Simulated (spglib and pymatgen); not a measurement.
An unreduced description of a crystal follows.

```cif
data_Cd2O12Sr4W2
_chemical_formula_sum 'Cd2 O12 Sr4 W2'
_space_group_name_H-M_alt 'P 1'
_space_group_IT_number 1
_cell_length_a 10.21967
_cell_length_b 10.25366
_cell_length_c 5.89417
_cell_angle_alpha 90.000
_cell_angle_beta 54.778
_cell_angle_gamma 48.306
loop_
_space_group_symop_operation_xyz
  'x, y, z'
loop_
_atom_site_label
_atom_site_type_symbol
_atom_site_fract_x
_atom_site_fract_y
_atom_site_fract_z
_atom_site_occupancy
Cd1 Cd 0.53209 0.97258 0.29340 1
Cd2 Cd 0.55869 0.44598 0.76680 1
O1 O 0.26739 0.23728 0.82280 1
O2 O 0.80509 0.69958 0.28920 1
O3 O 0.83849 0.93328 0.98700 1
O4 O 0.81239 0.45978 0.51310 1
O5 O 0.27739 0.45978 0.04810 1
O6 O 0.30609 0.69858 0.29640 1
O7 O 0.26739 0.23728 0.29340 1
O8 O 0.80509 0.69958 0.75160 1
O9 O 0.84649 0.15818 0.73430 1
O10 O 0.84649 0.15818 0.22370 1
O11 O 0.30609 0.69858 0.74240 1
O12 O 0.30429 0.93328 0.52120 1
Sr1 Sr 0.76879 0.49018 0.05670 1
Sr2 Sr 0.26019 0.49018 0.56530 1
Sr3 Sr 0.28849 0.96478 0.03700 1
Sr4 Sr 0.79129 0.96478 0.53420 1
W1 W 0.06239 0.94228 0.76310 1
W2 W 0.03909 0.46558 0.28640 1
```

### Question
Reduce this cell to its standard setting and name the space group.

### Answer
Orthorhombic, point group mm2, Pearson symbol oP20; the primitive cell holds 20 atoms. Sites, in one of the equivalent choices of origin:

Space group Pmm2 (No. 25); a = 5.894 Å, b = 8.349 Å, c = 5.953 Å, α = 90.00°, β = 90.00°, γ = 90.00°

| atom | site | symmetry | x | y | z |
|---|---|---|---|---|---|
| Sr | 2g | m.. | 0.0000 | 0.2543 | 0.4843 |
| Sr | 2h | m.. | 0.5000 | 0.2486 | 0.0097 |
| Cd | 1c | mm2 | 0.5000 | 0.0000 | 0.5285 |
| Cd | 1b | mm2 | 0.0000 | 0.5000 | 0.0019 |
| W | 1a | mm2 | 0.0000 | 0.0000 | 0.0322 |
| W | 1d | mm2 | 0.5000 | 0.5000 | 0.5089 |
| O | 2f | .m. | 0.2688 | 0.5000 | 0.2749 |
| O | 2f | .m. | 0.2647 | 0.5000 | 0.7372 |
| O | 2g | m.. | 0.0000 | 0.2329 | 0.0412 |
| O | 2h | m.. | 0.5000 | 0.2675 | 0.5147 |
| O | 2e | .m. | 0.2230 | 0.0000 | 0.2759 |
| O | 2e | .m. | 0.2447 | 0.0000 | 0.8163 |

Structure: Materials Project mp-1179262, relaxed with DFT. Analysis: spglib and pymatgen, 0.01 Å.
